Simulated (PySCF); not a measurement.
Gas-phase reaction: 2 Al(CH₃)₂NH₂ + 4 CH₃NH₂ → Al₂H₆ + 4 (CH₃)₂NH + N₂H₂

Computed with PySCF and rigid-rotor harmonic-oscillator thermochemistry at 1 bar. † marks an energy on the PBE0/def2-TZVP geometry and frequencies; other levels use their own. CCSD(T) freezes the core. 6-31G* has spherical d functions here. All species are closed-shell singlets. B3LYP is the form with VWN-RPA correlation. Methyl groups turn as free rotors in Al(CH₃)₂NH₂. Al(CH₃)₂NH₂, Al₂H₆: computed as isolated molecules; such fragments, hydroxides, amides, oligomers or adducts are transient or little studied in the gas. CCSD(T) isn't extrapolated to the basis-set limit. The harmonic model lacks anharmonicity and excited electronic states, which grow with temperature; levels with a mode under 35 cm⁻¹ are left out. Internal rotation in CH₃NH₂, (CH₃)₂NH is treated as a harmonic vibration of one conformer, which makes the entropy rough.

| level | ΔE electronic, kJ | ΔH°(298 K), kJ | ΔS°(298 K), J/K | ΔG°(1000 K), kJ |
|---|---|---|---|---|
| B3LYP/6-31G* | 501 | 474 | -71 | 552 |
| B3LYP/def2-TZVP† | 604 | 578 | -71 | 658 |
| BLYP/def2-TZVP† | 592 | 565 | -71 | 645 |
| CCSD(T)/def2-SVP† | 503 | 477 | -71 | 557 |
| HF/6-31G* | 500 | 478 | -70 | 557 |
| HF/def2-TZVP† | 578 | 551 | -71 | 632 |
| M06-2X/def2-TZVP† | 642 | 615 | -71 | 695 |
| PBE0/def2-QZVP† | 625 | 598 | -71 | 678 |
| r2SCAN/def2-TZVP† | 620 | 594 | -71 | 674 |
| ωB97X-V/def2-TZVP† | 583 | 557 | -71 | 637 |
ΔH° is lowest at B3LYP/6-31G* and highest at M06-2X/def2-TZVP†. No reference value is set beside these.
